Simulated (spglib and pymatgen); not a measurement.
**La₃CI₅ in P-1**

Space group P-1 (No. 2); a = 8.089 Å, b = 9.798 Å, c = 9.892 Å, α = 107.36°, β = 97.40°, γ = 105.13°

```csv
atom,site,symmetry,x,y,z
La,2i,1,0.3776,0.1390,0.1849
La,2i,1,0.9708,0.2712,0.0780
La,2i,1,0.1070,0.0405,0.7734
C,2i,1,0.0869,0.0309,0.0418
I,2i,1,0.8147,0.2715,0.3605
I,2i,1,0.0897,0.3733,0.8168
I,2i,1,0.2602,0.0880,0.4683
I,2i,1,0.3518,0.4670,0.2784
I,2i,1,0.4554,0.8078,0.0920
```

Problem. Generate every atomic position in the conventional cell.

Solution. 18 atoms, in fractional coordinates:

```csv
atom,x,y,z
La,0.3776,0.1390,0.1849
La,0.6224,0.8610,0.8151
La,0.0292,0.7288,0.9220
La,0.9708,0.2712,0.0780
La,0.1070,0.0405,0.7734
La,0.8930,0.9595,0.2266
C,0.0869,0.0309,0.0418
C,0.9131,0.9691,0.9582
I,0.1853,0.7285,0.6395
I,0.8147,0.2715,0.3605
I,0.0897,0.3733,0.8168
I,0.9103,0.6267,0.1832
I,0.2602,0.0880,0.4683
I,0.7398,0.9120,0.5317
I,0.3518,0.4670,0.2784
I,0.6482,0.5330,0.7216
I,0.4554,0.8078,0.0920
I,0.5446,0.1922,0.9080
```

Structure: Materials Project mp-568591, relaxed with DFT. Analysis: spglib and pymatgen, 0.01 Å.
